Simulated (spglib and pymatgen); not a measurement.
```
CELL_PARAMETERS angstrom
     12.65409     0.00000     0.00000
      0.00000     5.42328     0.00000
      0.00000     0.00000     5.31103
ATOMIC_POSITIONS crystal
  Na 0.41373 0.99173 0.75000
  Na 0.58627 0.00827 0.25000
  Na 0.41373 0.50827 0.25000
  Na 0.58627 0.49173 0.75000
  Gd 0.10661 0.97747 0.75000
  Gd 0.89339 0.02253 0.25000
  Gd 0.10661 0.52253 0.25000
  Gd 0.89339 0.47747 0.75000
  Ti 0.73480 0.99181 0.75000
  Ti 0.26520 0.00819 0.25000
  Ti 0.73480 0.50819 0.25000
  Ti 0.26520 0.49181 0.75000
  O  0.78452 0.75000 0.00000
  O  0.21548 0.25000 0.00000
  O  0.21548 0.25000 0.50000
  O  0.78452 0.75000 0.50000
  O  0.24365 0.75000 0.00000
  O  0.75635 0.25000 0.00000
  O  0.75635 0.25000 0.50000
  O  0.24365 0.75000 0.50000
  O  0.93475 0.06492 0.75000
  O  0.06525 0.93508 0.25000
  O  0.93475 0.43508 0.25000
  O  0.06525 0.56492 0.75000
  O  0.59656 0.95844 0.75000
  O  0.40344 0.04156 0.25000
  O  0.59656 0.54156 0.25000
  O  0.40344 0.45844 0.75000
```

Problem. Write the same structure as an XYZ file.

Solution. 
```xyz
28
Lattice="12.6541 0.0000 0.0000 0.0000 5.4233 0.0000 0.0000 0.0000 5.3110" Properties=species:S:1:pos:R:3 pbc="T T T"
Na     5.2354     5.3784     3.9833
Na     7.4187     0.0449     1.3278
Na     5.2354     2.7565     1.3278
Na     7.4187     2.6668     3.9833
Gd     1.3491     5.3011     3.9833
Gd    11.3050     0.1222     1.3278
Gd     1.3491     2.8338     1.3278
Gd    11.3050     2.5895     3.9833
Ti     9.2982     5.3789     3.9833
Ti     3.3559     0.0444     1.3278
Ti     9.2982     2.7561     1.3278
Ti     3.3559     2.6672     3.9833
O      9.9274     4.0675     0.0000
O      2.7267     1.3558     0.0000
O      2.7267     1.3558     2.6555
O      9.9274     4.0675     2.6555
O      3.0832     4.0675     0.0000
O      9.5709     1.3558     0.0000
O      9.5709     1.3558     2.6555
O      3.0832     4.0675     2.6555
O     11.8284     0.3521     3.9833
O      0.8257     5.0712     1.3278
O     11.8284     2.3596     1.3278
O      0.8257     3.0637     3.9833
O      7.5489     5.1979     3.9833
O      5.1052     0.2254     1.3278
O      7.5489     2.9370     1.3278
O      5.1052     2.4862     3.9833
```

Coordinates from mp-541513 of the Materials Project (computed, not measured). Worked out with spglib and pymatgen to 0.01 Å.
